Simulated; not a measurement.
# MgS in ZnSe: predicting the transmission of holes through a thicker layer

**Method.** Plane waves with PAW datasets, PBE. A layer of MgS (zinc blende 001) is set into ZnSe (zinc blende 001), which serves as both leads, on a net of side 4.059 Å (strains of 0.0 % for the lead and +0.7 % for the layer, against typed lattice constants near PBE's), with spacings from relaxations of each crystal; the joins are as laid, not relaxed. T is the transmission of one spin for holes 0.15 eV into the lead's valence band (from the first grid energy with a channel), at the zone centre across the current, summed over the channels open there; d is the cell's length less the lead's stretch. The valence offset, layer less lead, is −1.57 eV between the band edges, whatever their valley.

Runs in hand:

| stack (planes) | d (Å) | T |
| --- | --- | --- |
| ZnSe 12 / MgS 2 | 3.11 | 0.747 |
| ZnSe 12 / MgS 4 | 5.93 | 0.181 |
| ZnSe 12 / MgS 6 | 8.75 | 0.0428 |
| ZnSe 12 / MgS 8 | 11.57 | 0.0102 |
| ZnSe 12 / MgS 10 | 14.38 | 2.45e−3 |
| ZnSe 12 / MgS 12 | 17.20 | 5.95e−4 |
| ZnSe 12 / MgS 14 | 20.02 | 1.92e−4 |

Q: A further stack, ZnSe 12 / MgS 16, has d = 22.84 Å. Fit T ∝ exp(−βd) to the rows shown and predict its T.

**Worked fit.** Take y = ln T: −0.29, −1.71, −3.15, −4.59, −6.01, −7.43 and −8.56. The means are d = 11.57 Å and y = −4.53; Σ(Δd Δy) = −110.16 and Σ(Δd)² = 222.33, so the slope is −0.495 Å⁻¹ (β = 0.495 Å⁻¹). At d = 22.84 Å, y = −4.53 − 0.495 × 11.27 = −10.12, or T = 4.03e−5.

What the calculation gave: The run gave T = 4.80e−5. The prediction is 0.84 times that, too low by 16 %.

**Limits.** The energy is tied to a grid of 0.06 eV, and to each cell's own Fermi level, so its depth in the band drifts by up to a step between stacks, which bends ln T. Semilocal functionals make gaps too small, often by an eV or more, which enters masses, offsets and β. No spin-orbit coupling. Series are chosen for lead steps under 40 meV (30 for wells), a barrier that blocks and a steady trend in the rows shown; the data set holds 236 series of this kind, and not all pass.

Wall times in the study that this comes from, which may hold more runs than are used here (PBE), all on 8 threads of Arm Neoverse V1, shared host:

| run | formula | atoms | k-mesh | cutoff | runs | wall time |
| --- | --- | --- | --- | --- | --- | --- |
| cell relaxation | ZnSe; MgS | 4 | 6×6×4 | 420 eV | 2 | 2.7 to 4.1 s each |
| SCF and bands | ZnSe; MgS | 4 | 6×6×4 | 420 eV | 2 | 3.2 to 5.3 s each |
| SCF and transmission | various | 14 to 28 | 6×6×1 | 420 eV | 8 | 18 to 50 s each |
| SCF, transmission and DOS | Mg4Zn3Se3S4 | 28 | 6×6×1 | 420 eV | 1 | 52 s |
| align-bands (post-processing) | Mg4Zn3Se3S4 | 28 | – | – | 1 | 0.09 s |
| relaxation of atoms | Mg4Zn3Se3S4 | 28 | 6×6×1 | 420 eV | 1 | 2 min |
